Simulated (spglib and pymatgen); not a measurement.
GdRh3 in P6₃/mmc

Space group P6₃/mmc (No. 194); a = b = 5.244 Å, c = 17.436 Å, α = β = 90.00°, γ = 120.00°

```csv
atom,site,symmetry,x,y,z
Gd,4f,3m.,0.6667,0.3333,0.0417
Gd,2d,-6m2,0.6667,0.3333,0.2500
Rh,12k,.m.,0.1671,0.3341,0.1268
Rh,2c,-6m2,0.3333,0.6667,0.2500
Rh,2b,-6m2,0.0000,0.0000,0.2500
Rh,2a,-3m.,0.0000,0.0000,0.0000
```

All Gd atoms are moved by 0.15 Å along [111], the rest is kept.

Task: Give the symmetry of the changed crystal and its independent sites.

Result: Monoclinic, point group m (order 2, from 24), Pearson symbol mS48. (No energy is implied.) Sites in one of the equivalent settings:

Space group Cc (No. 9); a = 5.2439 Å, b = 9.0826 Å, c = 17.4364 Å, α = 90.00°, β = 90.00°, γ = 90.00°

| atom | site | symmetry | x | y | z |
|---|---|---|---|---|---|
| Gd | 4a | 1 | 0.0082 | 0.3333 | 0.4665 |
| Gd | 4a | 1 | 0.0082 | 0.3333 | 0.0500 |
| Gd | 4a | 1 | 0.0082 | 0.3333 | 0.2582 |
| Rh | 4a | 1 | 0.0000 | 0.1671 | 0.8732 |
| Rh | 4a | 1 | 0.0000 | 0.1671 | 0.6268 |
| Rh | 4a | 1 | 0.2506 | 0.0835 | 0.3732 |
| Rh | 4a | 1 | 0.2494 | 0.5835 | 0.1268 |
| Rh | 4a | 1 | 0.2494 | 0.5835 | 0.3732 |
| Rh | 4a | 1 | 0.2506 | 0.0835 | 0.1268 |
| Rh | 4a | 1 | 0.0000 | 0.6667 | 0.2500 |
| Rh | 4a | 1 | 0.0000 | 0.0000 | 0.2500 |
| Rh | 4a | 1 | 0.0000 | 0.0000 | 0.0000 |

The structure is the DFT-relaxed one (GGA, GGA+U or r2SCAN) of Materials Project entry mp-1191219. By spglib and pymatgen, symprec 0.01 Å.
